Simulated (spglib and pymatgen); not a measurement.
Input:

```cif
data_CuNNi3
_chemical_formula_sum 'Cu1 Ni3 N1'
_space_group_name_H-M_alt 'P 1'
_space_group_IT_number 1
_cell_length_a 3.70213
_cell_length_b 3.70213
_cell_length_c 3.70213
_cell_angle_alpha 90.000
_cell_angle_beta 90.000
_cell_angle_gamma 90.000
loop_
_space_group_symop_operation_xyz
  'x, y, z'
loop_
_atom_site_label
_atom_site_type_symbol
_atom_site_fract_x
_atom_site_fract_y
_atom_site_fract_z
_atom_site_occupancy
Cu1 Cu 0.00000 0.00000 0.00000 1
Ni1 Ni 0.00000 0.50000 0.50000 1
Ni2 Ni 0.50000 0.00000 0.50000 1
Ni3 Ni 0.50000 0.50000 0.00000 1
N1 N 0.50000 0.50000 0.50000 1
```

Problem. Determine the space group and list the independent atoms.

Solution. Cubic, point group m-3m, Pearson symbol cP5, anti-perovskite structure; the primitive cell holds 5 atoms. Sites, in one of the equivalent choices of origin:

Space group Pm-3m (No. 221); a = b = c = 3.7021 Å, α = β = γ = 90.00°

```tsv
atom	site	symmetry	x	y	z
Cu	1a	m-3m	0.0000	0.0000	0.0000
Ni	3c	4/mm.m	0.0000	0.5000	0.5000
N	1b	m-3m	0.5000	0.5000	0.5000
```

Structure: Materials Project mp-1017556, relaxed with DFT. By spglib and pymatgen, symprec 0.01 Å.
